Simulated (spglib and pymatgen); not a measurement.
A powder of MnNbSi is hexagonal.

Simulated powder pattern, Cu Kα, λ = 1.54184 Å (kinematic, ideal powder, no thermal factors, no anomalous dispersion; the 18 strongest lines at most, above 1 %, up to 2θ = 90°):

| 2θ (°) | I/Imax (%) |
|---|---|
| 27.50 | 14 |
| 29.26 | 10 |
| 31.86 | 14 |
| 37.15 | 100 |
| 40.59 | 75 |
| 42.58 | 49 |
| 48.63 | 13 |
| 49.73 | 6.2 |
| 50.18 | 21 |
| 59.32 | 14 |
| 65.14 | 27 |
| 67.87 | 23 |
| 72.46 | 7.8 |
| 78.79 | 17 |
| 81.34 | 12 |
| 85.54 | 8.4 |
| 86.66 | 5.0 |
| 87.70 | 8.0 |

Problem. Assign Miller indices and find the cell.

Solution. Centring P, a = b = 6.486 Å, c = 3.636 Å, α = β = 90.00°, γ = 120.00°. Lines: 27.50° (1 1 -2 0), 29.26° (1 0 -1 1), 31.86° (2 0 -2 0), 37.15° (1 1 -2 1), 40.59° (2 0 -2 1), 42.58° (2 1 -3 0), 48.63° (3 0 -3 0), 49.73° (2 1 -3 1), 50.18° (0002), 59.32° (3 1 -4 0), 65.14° (3 1 -4 1), 67.87° (2 1 -3 2), 72.46° (3 0 -3 2), 78.79° (3 2 -5 1), 81.34° (3 1 -4 2), 85.54° (1 1 -2 3), 86.66° (5 0 -5 0), 87.70° (2 0 -2 3). The structure behind the pattern has space group P-62m (No. 189); the lines alone need not fix it.

Structure: Materials Project mp-7829, relaxed with DFT. By spglib and pymatgen, symprec 0.01 Å.
